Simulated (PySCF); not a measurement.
AlF, SMILES [F][Al] (connectivity only; charge and spin as stated), neutral, multiplicity 1. Heavy atoms are numbered as in [Al:1][F:2].

Geometry optimised at PBE0-D3(BJ)/def2-TZVPD.

These are PBE/pcSseg-2 (PySCF) values and carry that method's errors.

GIAO shieldings, no solvent; atoms alike by connectivity are averaged. δ = σ(ref) − σ: ¹⁹F against CFCl3 (σ = 132.0 ppm), references at their B3LYP-D3(BJ)/def2-TZVP geometries, non-relativistic.

```csv
nucleus,atoms,count,δ (ppm)
¹⁹F,F2,1,-11.3
```
